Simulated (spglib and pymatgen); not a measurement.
```cif
data_Bi8Mn4Se16
_chemical_formula_sum 'Mn4 Bi8 Se16'
_space_group_name_H-M_alt 'C2/m'
_space_group_IT_number 12
_space_group_name_Hall '-C 2y'
_cell_length_a 13.32542
_cell_length_b 4.07876
_cell_length_c 15.46616
_cell_angle_alpha 90.000
_cell_angle_beta 115.427
_cell_angle_gamma 90.000
loop_
_atom_site_label
_atom_site_type_symbol
_atom_site_symmetry_multiplicity
_atom_site_Wyckoff_symbol
_atom_site_fract_x
_atom_site_fract_y
_atom_site_fract_z
_atom_site_occupancy
Mn1 Mn 2 c 0.50000 0.50000 0.50000 1
Mn2 Mn 2 a 0.00000 0.00000 0.00000 1
Bi1 Bi 4 i 0.22096 0.00000 0.37220 1
Bi2 Bi 4 i 0.35193 0.00000 0.13716 1
Se1 Se 4 i 0.15702 0.50000 0.04358 1
Se2 Se 4 i 0.01265 0.00000 0.17358 1
Se3 Se 4 i 0.39948 0.00000 0.55445 1
Se4 Se 4 i 0.16645 0.00000 0.67780 1
```

List the strongest reflections for neutron radiation (λ = 1.5401 Å).

Simulated powder pattern, neutron, λ = 1.5401 Å (kinematic, ideal powder, no thermal factors, coherent scattering alone; the 30 strongest lines at most, above 1 %, up to 2θ = 90°):

| 2θ (°) | d (Å) | I/Imax (%) | hkl |
|---|---|---|---|
| 14.70 | 6.017 | 24 | (200) |
| 14.72 | 6.010 | 27 | (-2 0 2) |
| 24.72 | 3.597 | 33 | (-1 1 2) |
| 25.48 | 3.492 | 27 | (004) |
| 27.86 | 3.199 | 60 | (112) |
| 28.81 | 3.095 | 49 | (203) |
| 28.85 | 3.091 | 41 | (-2 0 5) |
| 29.88 | 2.987 | 27 | (-3 1 1) |
| 29.88 | 2.987 | 41 | (-3 1 2) |
| 31.26 | 2.858 | 100 | (-3 1 3) |
| 32.06 | 2.789 | 27 | (-1 1 4) |
| 33.82 | 2.647 | 50 | (311) |
| 40.51 | 2.224 | 20 | (-5 1 2) |
| 42.42 | 2.129 | 30 | (115) |
| 42.65 | 2.117 | 25 | (-6 0 1) |
| 42.69 | 2.115 | 19 | (-6 0 5) |
| 43.61 | 2.073 | 23 | (510) |
| 44.37 | 2.039 | 51 | (020) |
| 46.61 | 1.946 | 24 | (-5 1 6) |
| 48.31 | 1.882 | 40 | (-1 1 7) |
| 53.77 | 1.703 | 32 | (223) |
| 53.79 | 1.702 | 27 | (-2 2 5) |
| 59.63 | 1.549 | 23 | (514) |
| 63.23 | 1.469 | 26 | (-6 2 1) |
| 63.27 | 1.468 | 20 | (-6 2 5) |
| 67.28 | 1.390 | 23 | (-9 1 4) |
| 71.71 | 1.315 | 28 | (-9 1 1)+(132) |
| 73.47 | 1.287 | 25 | (-3 3 3)+(-4 0 12) |
| 74.90 | 1.266 | 19 | (714) |
| 80.73 | 1.189 | 25 | (-7 1 12) |

Coordinates from mp-1104183 of the Materials Project (computed, not measured). Analysis: spglib and pymatgen, 0.01 Å.
